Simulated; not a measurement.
A run for the program: R-PBE/def2-TZVPP on C4H6 (SMILES C=C=CC).

Input for the program:
```yaml
crystal:
  periodic: [false, false, false]
  atoms:
    - {symbol: C, position_ang: [2.07257055, -0.07730930, 0.23092958]}
    - {symbol: C, position_ang: [0.82198336, 0.26600463, 0.12065020]}
    - {symbol: C, position_ang: [-0.43041992, 0.60170626, 0.00761309]}
    - {symbol: C, position_ang: [-1.52861410, -0.31669501, -0.45511318]}
    - {symbol: H, position_ang: [2.76568257, 0.03649336, -0.59549932]}
    - {symbol: H, position_ang: [2.46766498, -0.48726854, 1.15405386]}
    - {symbol: H, position_ang: [-0.71342260, 1.61983389, 0.26443391]}
    - {symbol: H, position_ang: [-2.29964601, -0.41548857, 0.31347159]}
    - {symbol: H, position_ang: [-2.01407844, 0.08119046, -1.35010629]}
    - {symbol: H, position_ang: [-1.14172037, -1.30846717, -0.68481636]}
basis:
  gaussian:
    orbitals: def2-TZVPP
hamiltonian:
  xc: {name: PBE}
scf: {lower_state_search: off}
```

Program output:

```
WARN dft: RAYON_NUM_THREADS=2 ignored (pool sized by the plan → 2); use --threads N
Functional definition: PBE
these checks for a lower state are left out or cut short: stability, starts, cluster_reference, orbital_swaps, neighbouring_geometries, increment
integrals: 0.09 GiB planned
1074 factors; their error is unknown
mean field: 0.82 GiB planned
mean field evaluation 1: about -4226.9518 eV, gradient 7.3e1 eV
mean field evaluation 2: about -4213.1059 eV, gradient 9.9e1 eV
mean field evaluation 4: about -4239.3931 eV, gradient 1.5e1 eV
mean field evaluation 8: about -4239.9716 eV, gradient 5.3e-2 eV
mean field evaluation 16: about -4239.9449 eV, gradient 4.6e-5 eV
mean field -4239.94492902 eV, -155.8151022038 hartree, gradient 2.2e-6 eV, S^2 0.000000; 0 other end points of the search recorded, 0 dependent functions left out
reference -4239.94497178 eV, -155.8151037748 hartree; 15, 15 occupied and 193, 193 virtual orbitals, 1074 factors
Total energy: -4239.94497178 eV, -155.8151037748 hartree
Checks for a lower state left out: stability, starts, cluster_reference, orbital_swaps, neighbouring_geometries, increment
```

Self-consistency was reached.

Cost: roughly 1.8 core-seconds.
